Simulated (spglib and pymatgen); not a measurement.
An unreduced description of a crystal follows.

```yaml
crystal:
  lattice:
    - [-1.56786, 8.11236, -5.02762]
    - [1.56786, 8.11236, 5.02762]
    - [3.13573, 0.00000, 0.00000]
  atoms:
    - { symbol: Li, position: [0.12763, 0.77331, 0.84013] }
    - { symbol: Li, position: [0.62763, 0.27331, 0.34013] }
    - { symbol: Li, position: [0.09931, 0.24499, 0.59013] }
    - { symbol: Li, position: [0.59931, 0.74499, 0.09013] }
    - { symbol: Mg, position: [0.76631, 0.91199, 0.59013] }
    - { symbol: Mg, position: [0.26631, 0.41199, 0.09013] }
    - { symbol: Mg, position: [0.96063, 0.60631, 0.34013] }
    - { symbol: Mg, position: [0.93317, 0.07885, 0.09013] }
    - { symbol: Mg, position: [0.79377, 0.43945, 0.84013] }
    - { symbol: Mg, position: [0.43317, 0.57885, 0.59013] }
    - { symbol: Mg, position: [0.29377, 0.93945, 0.34013] }
    - { symbol: Mg, position: [0.46063, 0.10631, 0.84013] }
```

### Question
Find the space group, the conventional cell and the occupied Wyckoff positions.

### Answer
Orthorhombic, point group mmm, Pearson symbol oS12; the primitive cell holds 6 atoms. Sites, in one of the equivalent choices of origin:

Space group Cmcm (No. 63); a = 3.1357 Å, b = 16.2247 Å, c = 5.0276 Å, α = β = γ = 90.00°

| atom | site | symmetry | x | y | z |
|---|---|---|---|---|---|
| Li | 4c | m2m | 0.0000 | 0.3892 | 0.2500 |
| Mg | 4c | m2m | 0.0000 | 0.7222 | 0.2500 |
| Mg | 4c | m2m | 0.0000 | 0.0553 | 0.2500 |

The structure is the DFT-relaxed one (GGA, GGA+U or r2SCAN) of Materials Project entry mp-973374. (spglib and pymatgen; tolerance 0.01 Å.)
